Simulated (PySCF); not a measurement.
Gas-phase reaction: BF(OH)₂ + BF₃ = BH + 2 FO + BHF₂

Energies from PySCF (xtb for GFN2), thermal terms from the rigid-rotor harmonic-oscillator model, ideal gas at 1 bar. † marks an energy on the PBE0/def2-TZVP geometry and frequencies; other levels use their own. MP2 freezes the core. 6-31G* has spherical d functions here. Open shells (unrestricted): FO (multiplicity 2, electronic degeneracy 4); the rest are closed-shell singlets. GFN2 has no spin-polarisation term. Spin-orbit splitting is ignored; it lowers the true energy and changes the entropy of FO. B3LYP is the form with VWN-RPA correlation. BF(OH)₂: computed as isolated molecules; such fragments, hydroxides, amides, oligomers or adducts are transient or little studied in the gas. MP2 isn't extrapolated to the basis-set limit; its ΔH°(298 K) is 2227.1 kJ in def2-SVP and 2226.1 kJ in def2-TZVPP. The harmonic model lacks anharmonicity and excited electronic states, which grow with temperature; levels with a mode under 35 cm⁻¹ are left out. Internal rotation in BF(OH)₂ is treated as a harmonic vibration of one conformer, which makes the entropy rough.

ΔH° and ΔS° at 298 K: B3LYP/6-31G* 2017 kJ, 320 J/K; GFN2-xTB 2111 kJ, 314 J/K; M06-2X/def2-TZVP† 2152 kJ, 320 J/K; MP2/def2-TZVPP† 2226 kJ, 320 J/K; PBE/def2-SVP 2072 kJ, 319 J/K.

Q: With the heat capacities included, give log10 K (1 bar) at 500, 600, 800, 1200, 1600 K from B3LYP/6-31G*, GFN2-xTB, M06-2X/def2-TZVP†, MP2/def2-TZVPP†, PBE/def2-SVP.

A: 
| T (K) | B3LYP/6-31G* | GFN2-xTB | M06-2X/def2-TZVP† | MP2/def2-TZVPP† | PBE/def2-SVP |
|---|---|---|---|---|---|
| 500 | -193.9 | -204.1 | -208.0 | -215.8 | -199.7 |
| 600 | -158.8 | -167.3 | -170.5 | -177.0 | -163.6 |
| 800 | -114.9 | -121.4 | -123.7 | -128.5 | -118.5 |
| 1200 | -71.0 | -75.5 | -76.9 | -80.1 | -73.4 |
| 1600 | -49.1 | -52.6 | -53.5 | -55.9 | -51.0 |
